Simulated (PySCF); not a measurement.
Gas-phase reaction: 2 InH + Cl2 + 2 F → 2 InCl + 2 HF

Computed with PySCF and rigid-rotor harmonic-oscillator thermochemistry at 1 bar. † marks an energy on the PBE0/def2-TZVP geometry and frequencies. CCSD(T) freezes the core. Open shells (unrestricted): F (multiplicity 2); the rest are closed-shell singlets. Spin-orbit splitting is ignored; it lowers the true energy and changes the entropy of F. In: scalar-relativistic def2 core potential, no spin-orbit coupling. InH: computed as isolated molecules; such fragments, hydroxides, amides, oligomers or adducts are transient or little studied in the gas. CCSD(T) isn't extrapolated to the basis-set limit.

CCSD(T)/def2-SVP† gives ΔH°(298 K) = -1177 kJ.

Task: What do M06-2X/def2-TZVP†, BLYP/def2-TZVP†, LDA/def2-TZVP† give?

Result: M06-2X/def2-TZVP†: -1260 kJ; BLYP/def2-TZVP†: -1230 kJ; LDA/def2-TZVP†: -1387 kJ. For scale, ΔH°(298 K) is -1177 kJ at this level, -1230 kJ at ωB97M-V/def2-TZVP†, and runs from -1387 to -991 kJ over the 18 levels computed.
